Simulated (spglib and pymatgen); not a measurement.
```cif
data_O20Pb8S4
_chemical_formula_sum 'Pb8 S4 O20'
_space_group_name_H-M_alt 'C2/m'
_space_group_IT_number 12
_space_group_name_Hall '-C 2y'
_cell_length_a 13.77446
_cell_length_b 5.69523
_cell_length_c 7.06996
_cell_angle_alpha 90.000
_cell_angle_beta 115.343
_cell_angle_gamma 90.000
loop_
_atom_site_label
_atom_site_type_symbol
_atom_site_symmetry_multiplicity
_atom_site_Wyckoff_symbol
_atom_site_fract_x
_atom_site_fract_y
_atom_site_fract_z
_atom_site_occupancy
Pb1 Pb 4 i 0.02608 0.50000 0.27325 1
Pb2 Pb 4 i 0.14642 0.00000 0.10373 1
S1 S 4 i 0.16857 0.00000 0.65490 1
O1 O 4 g 0.00000 0.25304 0.00000 1
O2 O 4 i 0.28508 0.00000 0.70765 1
O3 O 8 j 0.35677 0.28826 0.25304 1
O4 O 4 i 0.10513 0.00000 0.42518 1
```

Task: What layers does a cut along (100) meet, and what is the surface unit cell?

Result: Surface mesh 5.695 Å × 7.070 Å, angle 90.0°, area 40.27 Å². The stacking repeats (up to a lateral shift) every 6.224 Å. Layers (atoms within 0.1 Å grouped), per mesh:

```
layer  height (Å)  atoms  gap to next (Å)
-----  ----------  -----  ---------------
1            0.00      O             0.49
2            0.49  O2 Pb             0.30
3            0.79      S             0.58
4            1.37      O             0.87
5            2.24      O             0.58
6            2.82      S             0.30
7            3.12  Pb O2             0.49
8            3.61      O             0.98
9            4.59     Pb             0.32
10           4.92     O2             0.32
11           5.24     Pb             0.98
```

Structure: Materials Project mp-21497, relaxed with DFT. (spglib and pymatgen; tolerance 0.01 Å.)
